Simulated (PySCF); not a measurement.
Gas-phase reaction: 2 (CH₃)₂SiH₂ + C₂H₂ (acetylene) = 2 (CH₃)₂Si + C₂H₆

Computed with PySCF and rigid-rotor harmonic-oscillator thermochemistry at 1 bar. † marks an energy on the PBE0/def2-TZVP geometry and frequencies; other levels use their own. All species are closed-shell singlets. B3LYP is the form with VWN-RPA correlation. (CH₃)₂Si: computed as isolated molecules; such fragments, hydroxides, amides, oligomers or adducts are transient or little studied in the gas.

ωB97X-V/def2-TZVP† gives ΔH°(298 K) = 153 kJ.

Q: What do PBE0/def2-TZVP, LDA/def2-TZVP†, B3LYP/def2-TZVP† give?

A: PBE0/def2-TZVP: 129 kJ; LDA/def2-TZVP†: 111 kJ; B3LYP/def2-TZVP†: 145 kJ. For scale, ΔH°(298 K) is 153 kJ at this level, 138 kJ at ωB97M-V/def2-TZVP†, and runs from 107 to 177 kJ over the 20 levels computed.
